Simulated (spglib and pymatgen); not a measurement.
# Mg(CrS₂)₂ structure problem

Space group Fd-3m, origin choice 1 (No. 227); a = b = c = 10.178 Å, α = β = γ = 90.00°

```tsv
atom	site	symmetry	x	y	z
Mg	8b	-43m	0.5000	0.5000	0.5000
Cr	16c	.-3m	0.1250	0.1250	0.1250
S	32e	.3m	0.3624	0.3624	0.3624
```

### Question
Which lines does a powder of this crystal give with Co Kα radiation (λ = 1.79026 Å)?

### Answer
Simulated powder pattern, Co Kα, λ = 1.79026 Å (kinematic, ideal powder, no thermal factors, no anomalous dispersion; the 30 strongest lines at most, above 1 %, up to 2θ = 90°):

```tsv
2θ (°)	d (Å)	I/Imax (%)	hkl
17.52	5.876	77	(111)
28.81	3.598	11	(220)
33.92	3.069	72	(311)
35.48	2.938	2.1	(222)
41.19	2.544	100	(400)
51.04	2.078	2.6	(422)
54.39	1.959	46	(511)+(333)
59.67	1.799	92	(440)
62.71	1.720	12	(531)
70.44	1.552	8.5	(533)
75.08	1.469	18	(444)
77.82	1.425	9.8	(551)+(711)
82.32	1.360	2.9	(642)
84.99	1.325	13	(553)+(731)
89.43	1.272	14	(800)
```

Structure: Materials Project mp-1400392, relaxed with DFT. (spglib and pymatgen; tolerance 0.01 Å.)
